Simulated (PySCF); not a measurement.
Gas-phase reaction: 4 CH3CF3 ⇌ 3 CH3CHF2 + C2F6

Energies from PySCF (xtb for GFN2), thermal terms from the rigid-rotor harmonic-oscillator model, ideal gas at 1 bar. † marks an energy on the PBE0/def2-TZVP geometry and frequencies; other levels use their own. 6-31G* has spherical d functions here. All species are closed-shell singlets.

PBE0/def2-TZVP gives ΔH°(298 K) = 157 kJ.

Q: What do HF/6-31G*, GFN2-xTB, PBE/def2-TZVP† give?

A: HF/6-31G*: 176 kJ; GFN2-xTB: 161 kJ; PBE/def2-TZVP†: 149 kJ. For scale, ΔH°(298 K) is 157 kJ at this level, 160 kJ at ωB97M-V/def2-TZVP†, and runs from 139 to 179 kJ over the 19 levels computed († marks an energy on the PBE0/def2-TZVP geometry).
